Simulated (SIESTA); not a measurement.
SIESTA 5.4.2, DFT, PBE, numerical atomic orbitals DZP, PseudoDojo PBE standard norm-conserving (rewritten from UPF to PSML): CsBS2, atoms displaced (from the phase in space group 71, mp-1228848) (B2S4Cs2), 8 atoms. Basis and mesh were picked for this test and aren't claimed converged.

```json
{
 "cell": "9.71, 9.71, 9.71 Å; 152.9, 142.9, 46.6°",
 "distance_to_the_nearest_atom": "1.74 to 3.48 Å",
 "task": "scf",
 "k mesh": "4×4×4",
 "PAO.BasisSize": "DZP",
 "PAO.EnergyShift": "0.01 Ry",
 "MeshCutoff": "300 Ry",
 "ElectronicTemperature": "300 K",
 "MaxSCFIterations": "200",
 "SCF.DM.Tolerance": "0.0001",
 "Diag.ParallelOverK": "true",
 "SolutionMethod": "diagon (default)",
 "Diag.Algorithm": "Divide-and-Conquer (default)",
 "SCF.H.Tolerance": "0.001 eV (default)",
 "k-points": "44",
 "basis_orbitals": "96",
 "electrons": "48",
 "real_space_mesh": "100×72×64"
}
```

Settings of this run: SCF.Mixer.Method = Pulay, SCF.Mixer.Weight = 0.01, SCF.Mixer.History = 6, SCF.Mixer.Variant = stable, SCF.Mix.First = true, SCF.Mix = Hamiltonian; 2 ranks.

| iteration | FreeEng (eV) | dDmax | dHmax (eV) |
|---|---|---|---|
| 1 | -2631.894630 | 1.778840 | 3.132734 |
| 2 | -2631.947025 | 0.002288 | 3.065354 |
| 3 | -2632.935726 | 0.087626 | 0.902215 |
| 4 | -2632.968436 | 0.012900 | 0.996047 |
| 5 | -2633.021827 | 0.029464 | 0.457136 |
| 6 | -2633.022501 | 0.018216 | 0.325543 |
| 7 | -2633.031214 | 0.012467 | 0.180355 |
| 8 | -2633.034310 | 0.008381 | 0.052001 |
| 9 | -2633.034618 | 0.001963 | 0.010234 |
| 10 | -2633.034639 | 0.001487 | 0.017916 |
| 11 | -2633.034675 | 0.000535 | 0.004826 |
| 12 | -2633.034676 | 0.000025 | 0.004786 |
| 13 | -2633.034676 | 0.000125 | 0.004388 |
| 14 | -2633.034677 | 0.000031 | 0.004197 |
| 15 | -2633.034677 | 0.000043 | 0.004099 |
| 16 | -2633.034677 | 0.000245 | 0.003433 |
| 17 | -2633.034678 | 0.000020 | 0.003383 |
| 18 | -2633.034680 | 0.000592 | 0.001825 |
| 19 | -2633.034680 | 0.000129 | 0.001680 |
| 20 | -2633.034680 | 0.000053 | 0.001695 |
| 21 | -2633.034680 | 0.000052 | 0.001600 |
| 22 | -2633.034680 | 0.000090 | 0.001439 |
| 23 | -2633.034681 | 0.000083 | 0.001432 |
| 24 | -2633.034681 | 0.000057 | 0.001425 |
| 25 | -2633.034681 | 0.000111 | 0.001379 |
| 26 | -2633.034681 | 0.000172 | 0.000937 |
| 27 | -2633.034681 | 0.000003 | 0.000903 |

It converged after 27 SCF iterations.

### Question
Which change of one setting makes this cycle converge in far fewer steps?

### Answer
This is not unique; one that fits is SCF.Mixer.Weight = 0.25 (10 SCF iterations) or SCF.Mixer.Weight = 0.35 (10 SCF iterations) or SCF.Mixer.Weight = 0.8 (10 SCF iterations) or SCF.Mixer.Weight = 0.05 (12 SCF iterations), all else kept. The other changes of this size gave: SCF.Mixer.Weight = 0.02 (16). The first change moves the result by: energy equal as printed, forces (largest component) 0.42 meV/Å, pressure under 0.001 GPa. Counts are of single runs.
